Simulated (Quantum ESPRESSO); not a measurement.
## Worked example: self-consistent single point of InN (P6_3mc, 4 atoms in the cell) in Quantum ESPRESSO

Method: PBEsol, PseudoDojo standard norm-conserving (PBESOL) pseudopotentials (plane waves; Quantum ESPRESSO).

This input was run:

```fortran
&CONTROL
 calculation = 'scf'
 prefix = 'inn'
 outdir = './out'
 pseudo_dir = './'
 tprnfor = .true.
 tstress = .true.
/
&SYSTEM
 ibrav = 4
 celldm(1) = 6.7378806881
 celldm(3) = 1.614523591689
 nat = 4
 ntyp = 2
 ecutwfc = 85
 occupations = 'smearing'
 smearing = 'mp'
 degauss = 0.0099958
/
&ELECTRONS
 conv_thr = 1.0d-9
 mixing_beta = 0.4
/
ATOMIC_SPECIES
In   114.8180  In.upf
N     14.0070  N.upf
ATOMIC_POSITIONS {crystal}
In    0.6666666667    0.3333333333    0.5004800000
In    0.3333333333    0.6666666667    0.0004800000
N     0.6666666667    0.3333333333    0.8795200000
N     0.3333333333    0.6666666667    0.3795200000
K_POINTS {automatic}
7 7 4  0 0 0
```

Log, with long lists cut:

```
     G-vector sticks info
     --------------------
     sticks:   dense  smooth     PW     G-vecs:    dense   smooth      PW
     Sum        1069    1069    301                45303    45303    6851

     bravais-lattice index     =            4
     lattice parameter (alat)  =       6.7379  a.u.
     unit-cell volume          =     427.7056 (a.u.)^3
     number of atoms/cell      =            4
     number of atomic types    =            2
     number of electrons       =        36.00
     number of Kohn-Sham states=           22
     kinetic-energy cutoff     =      85.0000  Ry
     charge density cutoff     =     340.0000  Ry
     scf convergence threshold =      1.0E-09
     mixing beta               =       0.4000
     number of iterations used =            8  plain     mixing
     Exchange-correlation= PBESOL
                           (   1   4  10   8   0   0   0)

     crystal axes: (cart. coord. in units of alat)
               a(1) = (   1.000000   0.000000   0.000000 )
               a(2) = (  -0.500000   0.866025   0.000000 )
               a(3) = (   0.000000   0.000000   1.614524 )

     reciprocal axes: (cart. coord. in units 2 pi/alat)
               b(1) = (  1.000000  0.577350 -0.000000 )
               b(2) = (  0.000000  1.154701  0.000000 )
               b(3) = (  0.000000 -0.000000  0.619378 )

     ./In.upf
     Pseudo is Norm-conserving + core correction, Zval = 13.0
     Using radial grid of 1940 points,  6 beta functions with:

     ./N.upf
     Pseudo is Norm-conserving + core correction, Zval =  5.0
     Using radial grid of 1058 points,  4 beta functions with:

     atomic species   valence    mass     pseudopotential
     In               13.00   114.81800     In( 1.00)
     N                 5.00    14.00700     N ( 1.00)

     12 Sym. Ops. (no inversion) found ( 6 have fractional translation)

   Cartesian axes

     site n.     atom                  positions (alat units)
         1        In     tau(   1) = (   0.5000000   0.2886751   0.8080368  )
         2        In     tau(   2) = (  -0.0000000   0.5773503   0.0007750  )
         3        N      tau(   3) = (   0.5000000   0.2886751   1.4200058  )
         4        N      tau(   4) = (  -0.0000000   0.5773503   0.6127440  )

     number of k points=    24  Methfessel-Paxton smearing, width (Ry)=  0.0100
                       cart. coord. in units 2pi/alat
        k(    1) = (   0.0000000   0.0000000   0.0000000), wk =   0.0102041
        k(    2) = (   0.0000000   0.0000000   0.1548444), wk =   0.0204082
        k(    3) = (   0.0000000   0.0000000  -0.3096889), wk =   0.0102041
   [... 21 lines left out ...]

     Dense  grid:    45303 G-vectors     FFT dimensions: (  40,  40,  64)

     Initial potential from superposition of free atoms

     starting charge      35.9930, renormalised to      36.0000

     Self-consistent Calculation

     iteration #  1     ecut=    85.00 Ry     beta= 0.40
     Davidson diagonalization with overlap
     ethr =  1.00E-02,  avg # of iterations =  3.5

     total energy              =    -306.18245429 Ry
     estimated scf accuracy    <       1.20601268 Ry

     iteration #  2     ecut=    85.00 Ry     beta= 0.40
     Davidson diagonalization with overlap
     ethr =  3.35E-03,  avg # of iterations =  2.0

     total energy              =    -306.51716326 Ry
     estimated scf accuracy    <       0.12769195 Ry

     iteration #  3     ecut=    85.00 Ry     beta= 0.40
     Davidson diagonalization with overlap
     ethr =  3.55E-04,  avg # of iterations =  2.3

     total energy              =    -306.52752761 Ry
     estimated scf accuracy    <       0.01352903 Ry

   [... 6 blocks of this kind left out ...]

     iteration # 10     ecut=    85.00 Ry     beta= 0.40
     Davidson diagonalization with overlap
     ethr =  1.53E-10,  avg # of iterations =  2.0

     total energy              =    -306.53109029 Ry
     estimated scf accuracy    <          6.1E-09 Ry

     iteration # 11     ecut=    85.00 Ry     beta= 0.40
     Davidson diagonalization with overlap
     ethr =  1.68E-11,  avg # of iterations =  3.7

     End of self-consistent calculation

          k = 0.0000 0.0000 0.0000 (  5635 PWs)   bands (ev):

    -5.3968  -5.1298  -4.0584  -4.0492  -4.0492  -3.9841  -3.9841  -3.7837
    -3.7837  -3.6444  -3.6444  -1.9312   3.5691   8.4175   8.4175   8.9408
     9.2627   9.2779   9.2779  11.9148  16.0280  18.1761

          k = 0.0000 0.0000 0.1548 (  5606 PWs)   bands (ev):

    -5.3482  -5.1496  -4.0470  -4.0470  -4.0001  -4.0001  -3.8614  -3.7562
    -3.7562  -3.6586  -3.6586  -2.4075   4.3191   7.5599   8.5401   8.5401
     9.1489   9.1489  10.5055  11.8944  15.9139  17.5948

   [... 22 blocks of this kind left out ...]

     the Fermi energy is     9.2734 ev

!    total energy              =    -306.53109030 Ry
     estimated scf accuracy    <          4.5E-10 Ry
     smearing contrib. (-TS)   =       0.00005744 Ry
     internal energy E=F+TS    =    -306.53114773 Ry

     The total energy is F=E-TS. E is the sum of the following terms:
     one-electron contribution =     -70.78046982 Ry
     hartree contribution      =      64.80559361 Ry
     xc contribution           =     -91.43592581 Ry
     ewald contribution        =    -209.12034572 Ry

     convergence has been achieved in  11 iterations

     Forces acting on atoms (cartesian axes, Ry/au):

     atom    1 type  1   force =    -0.00000000   -0.00000000    0.00019631
     atom    2 type  1   force =     0.00000000    0.00000000    0.00019631
     atom    3 type  2   force =     0.00000000    0.00000000   -0.00019631
     atom    4 type  2   force =     0.00000000   -0.00000000   -0.00019631

     Total force =     0.000393     Total SCF correction =     0.000021

          total   stress  (Ry/bohr**3)                   (kbar)     P=      -25.45
  -0.00017553  -0.00000000   0.00000000          -25.82       -0.00        0.00
  -0.00000000  -0.00017553   0.00000000           -0.00      -25.82        0.00
   0.00000000   0.00000000  -0.00016798            0.00        0.00      -24.71

   JOB DONE.
```

The run converged in 11 iterations.

The starting cell comes from a database of computed structures (which also holds hypothetical and non-ambient phases and stackings), without a prior relaxation at this level. Its lattice was rescaled by a random factor within 2.5 % of one. The run gives no clean gap (levels at the Fermi energy touch, overlap or are partly filled at this smearing), which alone does not show that the compound is a metal.

Cost on one core of a shared machine: roughly 50 s.
